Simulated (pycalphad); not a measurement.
An equivalent pycalphad script:

```python
from pycalphad import Database, equilibrium, calculate, variables as v
import numpy as np
db = Database('COST507.tdb')
comps = ['NI', 'CU', 'VA']
phases = ['FCC_A1', 'LIQUID']
eq = equilibrium(db, comps, phases, {v.X('CU'): 0.0276, v.T: np.arange(1900, 499, -50), v.P: 101325, v.N: 1}, output=['HM', 'SM'])
```

Source of the numbers: pycalphad with the COST 507 light-alloy database (1999); pressure 1 atm. These are 1990s assessments: newer ones move some temperatures and phases. Amounts are mole fractions of atoms. Kinetics are ignored, which matters at the lower temperatures.

Results at three of the temperatures:

```
T = 1800.00 K, P = 101325 Pa, N = 1 mol of atoms
G = -109156 J/mol, H = 68081 J/mol, S = 98.47 J/(mol K)  (SER reference)
chemical potentials (J/mol): Ni -107985, Cu -150422
phase             fraction      x(Ni)      x(Cu)
LIQUID              1.0000     0.9724     0.0276
```

```
T = 1100.00 K, P = 101325 Pa, N = 1 mol of atoms
G = -52471 J/mol, H = 25119 J/mol, S = 70.54 J/(mol K)  (SER reference)
chemical potentials (J/mol): Ni -51866, Cu -73793
phase             fraction      x(Ni)      x(Cu)
FCC_A1              1.0000     0.9724     0.0276
```

```
T = 1050.00 K, P = 101325 Pa, N = 1 mol of atoms
G = -48982 J/mol, H = 23491 J/mol, S = 69.02 J/(mol K)  (SER reference)
chemical potentials (J/mol): Ni -48412, Cu -69046
phase             fraction      x(Ni)      x(Cu)
FCC_A1              1.0000     0.9724     0.0276
```

Changes of the phase set, refined by bisection:

```csv
T (°C),phases above,phases below
1446.8,liquid,fcc + liquid
1444.6,fcc + liquid,fcc
```

FCC_A1 is fcc.
